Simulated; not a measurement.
Band structure of IrRu (P1, 2 atoms in the cell).

```
CELL_PARAMETERS angstrom
      2.72491     0.00000     0.00000
     -1.36245     2.35984     0.00000
      0.00000     0.00000     4.33070
ATOMIC_POSITIONS crystal
  Ru 0.64266 0.33724 0.00432
  Ir 0.02401 0.99609 0.49568
```

Level of theory: PBEsol, PAW files made with PBE (plane waves).

Settings: kpoints.mp_grid.grid = 11 11 6; hamiltonian.xc = pbesol; hamiltonian.pseudopotentials = {kind: paw} (an earlier, softer set of the program's PAW files); scf.occupations.method = fermi_dirac; scf.occupations.width = 0.01 Ry; kpoints.band_path.npoints = 8.

The starting cell comes from a database of computed structures (which also holds hypothetical and non-ambient phases and stackings), without a prior relaxation at this level. Its atoms were displaced at random from the sites of space group no. 187. Spin-orbit coupling is off. Spin polarisation is off.

Levels in eV from the Fermi level, bands 13 to 20:
```json
[
 {"point": "Γ", "13": "-3.15", "14": "-2.51", "15": "-2.36", "16": "-2.16", "17": "-1.57", "18": "0.16", "19": "0.18", "20": "1.15"},
 {"point": "M", "13": "-3.28", "14": "-3.07", "15": "-2.33", "16": "0.80", "17": "1.28", "18": "1.54", "19": "3.66", "20": "4.69"},
 {"point": "K", "13": "-4.05", "14": "-3.19", "15": "-1.72", "16": "0.28", "17": "0.54", "18": "0.86", "19": "4.68", "20": "6.38"},
 {"point": "A", "13": "-3.78", "14": "-3.35", "15": "-3.16", "16": "-3.00", "17": "-0.38", "18": "-0.02", "19": "-0.01", "20": "0.26"},
 {"point": "L", "13": "-1.99", "14": "-1.29", "15": "-0.19", "16": "0.30", "17": "0.98", "18": "1.40", "19": "1.97", "20": "2.49"},
 {"point": "H", "13": "-4.03", "14": "-2.99", "15": "-1.92", "16": "-1.54", "17": "0.57", "18": "0.85", "19": "7.49", "20": "7.58"}
]
```

Bands cross the Fermi level along this path, so the cell is metallic at this level.

Keys are those of the program.
